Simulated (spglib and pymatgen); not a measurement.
Simulated powder pattern, Co Kα, λ = 1.79026 Å (kinematic, ideal powder, no thermal factors, no anomalous dispersion; the 14 strongest lines at most, above 1 %, up to 2θ = 90°):

```tsv
2θ (°)	I/Imax (%)
27.66	32
31.31	53
31.43	100
35.55	53
35.83	56
35.88	53
36.26	51
39.00	23
39.05	31
39.23	27
41.03	28
44.21	20
46.25	26
51.42	33
```

Q: Pick the candidate that matches the pattern.
A. Sr3Li2, P4₂/mnm (No. 136), a = b = 9.8013 Å, c = 8.7811 Å, α = β = γ = 90.00°
B. SrI2, Pbca (No. 61), a = 7.9938 Å, b = 15.4935 Å, c = 8.2903 Å, α = β = γ = 90.00°
C. SrP2, P2₁/c (No. 14), a = 6.1540 Å, b = 11.9439 Å, c = 7.4893 Å, α = γ = 90.00°, β = 126.74°
D. InP, P6₃mc (No. 186), a = b = 4.1681 Å, c = 6.8400 Å, α = β = 90.00°, γ = 120.00°

A: C, SrP2, P2₁/c (No. 14), a = 6.1540 Å, b = 11.9439 Å, c = 7.4893 Å, α = γ = 90.00°, β = 126.74°

Other candidates: Sr3Li2, DFT-relaxed, Materials Project mp-7507; SrI2, DFT-relaxed, Materials Project mp-23181; InP, DFT-relaxed, Materials Project mp-966800.

Structure: Materials Project mp-1105302, relaxed with DFT. Worked out with spglib and pymatgen to 0.01 Å.
